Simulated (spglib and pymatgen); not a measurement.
**Cs2LiLaBr6: one structure**

```yaml
crystal:
  lattice:
    - [0.00000, 5.72604, 5.72604]
    - [5.72604, 0.00000, 5.72604]
    - [5.72604, 5.72604, 0.00000]
  atoms:
    - { symbol: Cs, position: [0.75000, 0.75000, 0.75000] }
    - { symbol: Cs, position: [0.25000, 0.25000, 0.25000] }
    - { symbol: Li, position: [0.50000, 0.50000, 0.50000] }
    - { symbol: La, position: [0.00000, 0.00000, 0.00000] }
    - { symbol: Br, position: [0.74429, 0.25571, 0.25571] }
    - { symbol: Br, position: [0.25571, 0.74429, 0.74429] }
    - { symbol: Br, position: [0.25571, 0.74429, 0.25571] }
    - { symbol: Br, position: [0.74429, 0.25571, 0.74429] }
    - { symbol: Br, position: [0.25571, 0.25571, 0.74429] }
    - { symbol: Br, position: [0.74429, 0.74429, 0.25571] }
```

Question: Convert this structure to an XYZ file.

Answer: 
```xyz
10
Lattice="0.0000 5.7260 5.7260 5.7260 0.0000 5.7260 5.7260 5.7260 0.0000" Properties=species:S:1:pos:R:3 pbc="T T T"
Cs     8.5891     8.5891     8.5891
Cs     2.8630     2.8630     2.8630
Li     5.7260     5.7260     5.7260
La     0.0000     0.0000     0.0000
Br     2.9284     5.7260     5.7260
Br     8.5237     5.7260     5.7260
Br     5.7260     2.9284     5.7260
Br     5.7260     8.5237     5.7260
Br     5.7260     5.7260     2.9284
Br     5.7260     5.7260     8.5237
```

The structure is the DFT-relaxed one (GGA, GGA+U or r2SCAN) of Materials Project entry mp-1245352. Analysis: spglib and pymatgen, 0.01 Å.
